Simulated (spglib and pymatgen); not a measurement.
A powder of Ba(ZnSn)2 is tetragonal.

Simulated powder pattern, Cu Kα, λ = 1.54184 Å (kinematic, ideal powder, no thermal factors, no anomalous dispersion; the 18 strongest lines at most, above 1 %, up to 2θ = 90°):

| 2θ (°) | I/Imax (%) |
|---|---|
| 26.36 | 12 |
| 27.54 | 10.0 |
| 30.25 | 61 |
| 30.84 | 100 |
| 37.62 | 70 |
| 41.72 | 25 |
| 44.42 | 25 |
| 49.01 | 31 |
| 54.25 | 24 |
| 55.99 | 13 |
| 59.58 | 21 |
| 63.72 | 24 |
| 70.69 | 9.5 |
| 76.10 | 8.3 |
| 78.84 | 14 |
| 80.31 | 7.3 |
| 81.74 | 8.7 |
| 84.81 | 7.6 |

Task: What lattice and cell parameters give these lines?

Result: Centring P, a = 4.7821 Å, b = 4.7821 Å, c = 11.2742 Å, α = 90.00°, β = 90.00°, γ = 90.00°. Lines: 26.36° (110), 27.54° (111), 30.25° (103), 30.84° (112), 37.62° (200), 41.72° (114), 44.42° (105), 49.01° (213), 54.25° (220), 55.99° (116), 59.58° (215), 63.72° (312), 70.69° (314), 76.10° (323), 78.84° (208), 80.31° (400), 81.74° (316), 84.81° (325). The structure behind the pattern has space group P4/nmm, origin choice 1 (No. 129); the lines alone need not fix it.

Structure: Materials Project mp-13920, relaxed with DFT. By spglib and pymatgen, symprec 0.01 Å.
